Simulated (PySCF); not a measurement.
Calculation: PBE0-D3(BJ)/def2-TZVPD (PySCF). Isolated molecules, 0 K electronic values unless said otherwise. One relaxed conformer stands for a flexible species; it need not be the lowest. 

Reference species (SMILES): `[F][Al-][Cl]` (lower singlet) (charge -1, multiplicity 1).

```json
{
  "HOMO": "-0.67 eV"
}
```

Changed species: `O=[CH][Al-][F]` (lower singlet; O–C–Al–F torsion 115°) (X = formyl, multiplicity 1; the reference has X = chloro, multiplicity 1).

### Question
Give the shifts of the HOMO.

### Answer
the HOMO increases by 0.60 eV, to -0.07 eV.
